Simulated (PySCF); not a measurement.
Gas-phase reaction: 4 HF + 3 C3H4 (allene) = 2 C4H8 (isobutene) + CF4

Computed with PySCF and rigid-rotor harmonic-oscillator thermochemistry at 1 bar. 'Table' is the NASA 1993 thermochemical table (part measured, part estimated). † marks an energy on the PBE0/def2-TZVP geometry and frequencies; other levels use their own. 6-31G* has spherical d functions here. All species are closed-shell singlets.

Levels: a) PBE0/def2-QZVP†; b) ωB97X-V/def2-TZVP†; c) LDA/def2-TZVP†; d) r2SCAN/def2-TZVP†; e) HF/6-31G*.

### Question
Order the levels by the distance of their ΔH°(298 K) from the table for this reaction, closest first.

### Answer
a (-37 kJ), d (-66 kJ), b (-101 kJ), c (-182 kJ), e (-214 kJ)

The table gives -450 kJ. The order holds for this reaction alone, and for the 1993 entries, some of which have been revised since.
